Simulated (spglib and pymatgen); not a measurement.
# Hf3(Cu2Si)2 in P-62m

Space group P-62m (No. 189); a = b = 6.254 Å, c = 3.956 Å, α = β = 90.00°, γ = 120.00°

```tsv
atom	site	symmetry	x	y	z
Hf	3g	m2m	0.4128	0.4128	0.5000
Si	2c	-6..	0.3333	0.6667	0.0000
Cu	3f	m2m	0.0000	0.2469	0.0000
Cu	1b	-62m	0.0000	0.0000	0.5000
```

In a 2×2×2 supercell of the conventional cell, repeated periodically, the Cu atom at (0.0000, 0.0000, 0.5000) of the first cell is replaced by Sc; no atom relaxes.

Q: What space group results, and how do the sites split?

A: Hexagonal, point group -6m2 (order 12, from 12), Pearson symbol hP72. Geometry alone; nothing is said of energy. Sites in one of the equivalent settings:

Space group P-62m (No. 189); a = 12.508 Å, b = 12.508 Å, c = 7.912 Å, α = 90.00°, β = 90.00°, γ = 120.00°

```csv
atom,site,symmetry,x,y,z
Hf,3f,m2m,0.0000,0.2936,0.0000
Hf,3g,m2m,0.7064,0.7064,0.5000
Hf,3f,m2m,0.2064,0.2064,0.0000
Hf,3g,m2m,0.2064,0.2064,0.5000
Hf,6j,m..,0.2936,0.5000,0.0000
Hf,6k,m..,0.2936,0.5000,0.5000
Si,12l,1,0.1667,0.3333,0.2500
Si,4h,3..,0.3333,0.6667,0.2500
Cu,6i,..m,0.8766,0.8766,0.2500
Cu,12l,1,0.1234,0.5000,0.2500
Cu,6i,..m,0.3766,0.3766,0.2500
Sc,1a,-62m,0.0000,0.0000,0.0000
Cu,1b,-62m,0.0000,0.0000,0.5000
Cu,3f,m2m,0.0000,0.5000,0.0000
Cu,3g,m2m,0.5000,0.5000,0.5000
```

The structure is the DFT-relaxed one (GGA, GGA+U or r2SCAN) of Materials Project entry mp-15987. Worked out with spglib and pymatgen to 0.01 Å.
